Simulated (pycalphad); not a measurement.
CALPHAD calculation (pycalphad, COST 507 light-alloy database (1999)), 1 atm. The data set is of 1999 and partly superseded. The system is extrapolated from its subsystems; higher-order compounds may be missing. Phase fractions are per mole of atoms.

Give the equilibrium state of Al-1.19Mg-0.25Cr (at.%) at 850 K.


```
T = 850.00 K, P = 101325 Pa, N = 1 mol of atoms
G = -33596 J/mol, H = 15359 J/mol, S = 57.59 J/(mol K)  (SER reference)
chemical potentials (J/mol): Al -33068, Mg -62095, Cr -105780
phase             fraction      x(Al)      x(Mg)      x(Cr)
FCC_A1              0.9939     0.9863     0.0120     0.0017
AL13CR2             0.0061     0.8667       none     0.1333
```

Give the equilibrium state of Al-1.19Mg-0.25Cr (at.%) at 950 K.

LIQUID, fraction 0.994, with 1.2 Mg, 0.17 Cr at.%; AL13CR2, fraction 0.006, with no Mg, 13.3 Cr at.%.

Database names, with the compositions (at.%) that they take in these runs: AL13CR2: Al 87 Cr 13. FCC_A1 is fcc. An entry "none" or "no" means that the model of the phase leaves that element out.
